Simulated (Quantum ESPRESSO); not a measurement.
K2LiYBr6 (Fm-3m) under strain

```yaml
crystal:
  lattice:
    - [0.00000, 5.51358, 5.51358]
    - [5.51358, 0.00000, 5.51358]
    - [5.51358, 5.51358, 0.00000]
  atoms:
    - { symbol: K, position: [0.75000, 0.75000, 0.75000] }
    - { symbol: K, position: [0.25000, 0.25000, 0.25000] }
    - { symbol: Li, position: [0.50000, 0.50000, 0.50000] }
    - { symbol: Y, position: [0.00000, 0.00000, 0.00000] }
    - { symbol: Br, position: [0.74724, 0.25276, 0.25276] }
    - { symbol: Br, position: [0.25276, 0.74724, 0.74724] }
    - { symbol: Br, position: [0.25276, 0.74724, 0.25276] }
    - { symbol: Br, position: [0.74724, 0.25276, 0.74724] }
    - { symbol: Br, position: [0.25276, 0.25276, 0.74724] }
    - { symbol: Br, position: [0.74724, 0.74724, 0.25276] }
```
The cell comes from the Materials Project (a computed structure). It is K2LiYBr6 in Fm-3m; whether this form has been observed was not checked. Stability against distortions was not tested. The run has no spin polarisation.

Isotropic strain: all lattice vectors are scaled together, so the volume changes by about three times as much; fractional positions kept.

Method: field gradients by PBE PAW (JTH datasets; density from pw.x of a modified build of Quantum ESPRESSO, gradients reconstructed from it by a script), 20 Ha, k-mesh 4×4×4 through Γ. Values are those of the named site's first atom. Cores are frozen. Against all-electron runs on small test molecules, this scheme's |Vzz| missed by +10 % on K, +6 % on Li, −5 % on Br. Y had no test against all-electron runs. The structure is static (0 K, no zero-point motion).

Unchanged cell: Vzz Br (a.u.) = 1.051.

Question: How do these values move along the path (lattice scale factor: 0.98, 1.02)?

Answer: 
```csv
lattice scale factor,Vzz Br (a.u.)
0.98,0.873
1,1.051
1.02,1.217
```
